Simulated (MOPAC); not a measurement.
Input file for MOPAC: PM6 on CH6AsBO (SMILES COB[AsH2]), a point of a torsion scan.

```
PM6 1SCF PRECISE CHARGE=0 THREADS=1
CH6AsBO

C     -1.14236469 1    -0.04703733 1    -0.81556322 1
O     -0.49989192 1    -0.74757019 1     0.21899727 1
B      0.12573128 1    -1.90630742 1     0.08721593 1
As     0.32493538 1    -2.98816647 1    -1.63606868 1
H     -1.68455840 1    -0.72798192 1    -1.48277176 1
H     -0.40520624 1     0.50865627 1    -1.40246463 1
H     -1.84511881 1     0.65605566 1    -0.36566096 1
H      0.62971324 1    -2.27553198 1     1.08701809 1
H      0.21811787 1    -4.30341551 1    -0.92479330 1
H     -1.16049625 1    -3.02765515 1    -1.90555138 1
```

The log:

```
*******************************************************************************
 **                                                                           **
 **                              MOPAC v23.2.5                                **
 **                                                                           **
 *******************************************************************************
 ** MOPAC's Digital Object Identifier: https://doi.org/10.5281/zenodo.6511958 **
 **                                                                           **
 ** Please cite the open-source release paper for use of this MOPAC version:  **
 ** J. E. Moussa and J. J. P. Stewart (2026)                                  **
 ** MOPAC: An open-source semiempirical molecular orbital program             **
 ** J. Open Source Softw., 11(119), 8025, https://doi.org/10.21105/joss.08025 **
 *******************************************************************************

                              PM6 CALCULATION RESULTS

 *******************************************************************************
 *  PM6        - The PM6 Hamiltonian to be used
 *
 *
 *
 *                 CHARGE ON SYSTEM = 0
 *
 *
 *
 *  PRECISE    - TIGHTER CRITERIA TO BE USED
 *  1SCF       - DO 1 SCF AND THEN STOP
 *  THREADS=1  - MULTI-THREADING NOT USED
 *  T=         - A TIME OF 172800.0 SECONDS REQUESTED
 *  DUMP=N     - RESTART FILE WRITTEN EVERY 7200.0 SECONDS REQUESTED
 *******************************************************************************
PM6 1SCF PRECISE CHARGE=0 THREADS=1
 CH6AsBO

   ATOM   CHEMICAL          X               Y               Z
  NUMBER   SYMBOL      (ANGSTROMS)     (ANGSTROMS)     (ANGSTROMS)

     1       C         -1.14236469  *  -0.04703733  *  -0.81556322  *
     2       O         -0.49989192  *  -0.74757019  *   0.21899727  *
     3       B          0.12573128  *  -1.90630742  *   0.08721593  *
     4      As          0.32493538  *  -2.98816647  *  -1.63606868  *
     5       H         -1.68455840  *  -0.72798192  *  -1.48277176  *
     6       H         -0.40520624  *   0.50865627  *  -1.40246463  *
     7       H         -1.84511881  *   0.65605566  *  -0.36566096  *
     8       H          0.62971324  *  -2.27553198  *   1.08701809  *
     9       H          0.21811787  *  -4.30341551  *  -0.92479330  *
    10       H         -1.16049625  *  -3.02765515  *  -1.90555138  *



          CARTESIAN COORDINATES

    NO.       ATOM           X           Y           Z

     1         C         -1.1424     -0.0470     -0.8156
     2         O         -0.4999     -0.7476      0.2190
     3         B          0.1257     -1.9063      0.0872
     4        As          0.3249     -2.9882     -1.6361
     5         H         -1.6846     -0.7280     -1.4828
     6         H         -0.4052      0.5087     -1.4025
     7         H         -1.8451      0.6561     -0.3657
     8         H          0.6297     -2.2755      1.0870
     9         H          0.2181     -4.3034     -0.9248
    10         H         -1.1605     -3.0277     -1.9056

 General Reference for PM6:
 "Optimization of Parameters for Semiempirical Methods V: Modification of NDDO Approximations
 and Application to 70 Elements", J. J. P. Stewart, J. Mol. Mod., 13, 1173-1213 (2007)
 URL: https://link.springer.com/article/10.1007/s00894-007-0233-4

           Empirical Formula: C H6 O B As  =    10 atoms



      MOLECULAR POINT GROUP   :   C1


      RHF CALCULATION, NO. OF DOUBLY OCCUPIED LEVELS = 12


 -------------------------------------------------------------------------------
 PM6 1SCF PRECISE CHARGE=0 THREADS=1
 CH6AsBO



     1SCF WAS SPECIFIED, SO BFGS WAS NOT USED
     SCF FIELD WAS ACHIEVED


                              PM6 CALCULATION
                                                       MOPAC v23.2.5 Linux




          FINAL HEAT OF FORMATION =        110.47180 KCAL/MOL =     462.21402 KJ/MOL


          COSMO AREA              =        118.04 SQUARE ANGSTROMS
          COSMO VOLUME            =        105.20 CUBIC ANGSTROMS

          IONIZATION POTENTIAL    =          8.746326 EV
          HOMO LUMO ENERGIES (EV) =         -8.746  0.668
          NO. OF FILLED LEVELS    =         12
          MOLECULAR WEIGHT        =        119.7894         POINT GROUP:  C1

          MOLECULAR DIMENSIONS (Angstroms)

            Atom       Atom       Distance
            H     9    H     7     5.40055
            H    10    H     8     3.55328
            H     8    H     6     1.61644


          SCF CALCULATIONS        =          1





   ATOM   CHEMICAL          X               Y               Z
  NUMBER   SYMBOL      (ANGSTROMS)     (ANGSTROMS)     (ANGSTROMS)

     1       C         -1.14236469  *  -0.04703733  *  -0.81556322  *
     2       O         -0.49989192  *  -0.74757019  *   0.21899727  *
     3       B          0.12573128  *  -1.90630742  *   0.08721593  *
     4      As          0.32493538  *  -2.98816647  *  -1.63606868  *
     5       H         -1.68455840  *  -0.72798192  *  -1.48277176  *
     6       H         -0.40520624  *   0.50865627  *  -1.40246463  *
     7       H         -1.84511881  *   0.65605566  *  -0.36566096  *
     8       H          0.62971324  *  -2.27553198  *   1.08701809  *
     9       H          0.21811787  *  -4.30341551  *  -0.92479330  *
    10       H         -1.16049625  *  -3.02765515  *  -1.90555138  *

                             CARTESIAN COORDINATES

   1    C       -1.142364690    -0.047037330    -0.815563220
   2    O       -0.499891920    -0.747570190     0.218997270
   3    B        0.125731280    -1.906307420     0.087215930
   4   As        0.324935380    -2.988166470    -1.636068680
   5    H       -1.684558400    -0.727981920    -1.482771760
   6    H       -0.405206240     0.508656270    -1.402464630
   7    H       -1.845118810     0.656055660    -0.365660960
   8    H        0.629713240    -2.275531980     1.087018090
   9    H        0.218117870    -4.303415510    -0.924793300
  10    H       -1.160496250    -3.027655150    -1.905551380


           Empirical Formula: C H6 O B As  =    10 atoms



      MOLECULAR POINT GROUP   :   C1


                  EIGENVALUES
 -31.13167 -25.70864 -19.46171 -17.56087 -16.34029 -16.21742 -14.20883 -12.65493
 -12.10362 -11.76326 -10.52866  -8.74633   0.66795   1.07390   1.99746   3.49522
   3.89564   4.39448   5.05186   5.13282   5.53411   5.68036  54.72475  54.86883
  54.97925  55.03634  55.17877


              NET ATOMIC CHARGES AND DIPOLE CONTRIBUTIONS

  ATOM NO.   TYPE          CHARGE      No. of ELECS.   s-Pop       p-Pop       d-Pop
    1          C          -0.183886        4.1839     1.09115     3.09273
    2          O          -0.338101        6.3381     1.72248     4.61562
    3          B          -0.100073        3.1001     1.12645     1.97362
    4         As           0.150089        4.8499     1.73785     3.10399     0.00807
    5          H           0.135357        0.8646     0.86464
    6          H           0.141688        0.8583     0.85831
    7          H           0.153777        0.8462     0.84622
    8          H           0.078708        0.9213     0.92129
    9          H          -0.013400        1.0134     1.01340
   10          H          -0.024161        1.0242     1.02416
 DIPOLE           X         Y         Z       TOTAL
 POINT-CHG.    -0.381     0.143    -2.354     2.388
 HYBRID        -1.015     0.222     1.073     1.494
 SUM           -1.396     0.365    -1.281     1.929


          ATOMIC ORBITAL ELECTRON POPULATIONS

     Atom    s        px        py        pz      x^2-y^2     xz        z^2       yz        xy
    1  C   1.09115   1.07540   1.05460   0.96273
    2  O   1.72248   1.59460   1.48812   1.53291
    3  B   1.12645   0.44023   0.60277   0.93062
    4 As   1.73785   1.07688   0.97471   1.05240   0.00381   0.00050   0.00116   0.00221   0.00039
    5  H   0.86464
    6  H   0.85831
    7  H   0.84622
    8  H   0.92129
    9  H   1.01340
   10  H   1.02416

 **********************
 *                    *
 * JOB ENDED NORMALLY *
 *                    *
 **********************




 == MOPAC DONE ==
```

The run finished.

Cost: about 0.020 core-seconds (a rough figure).
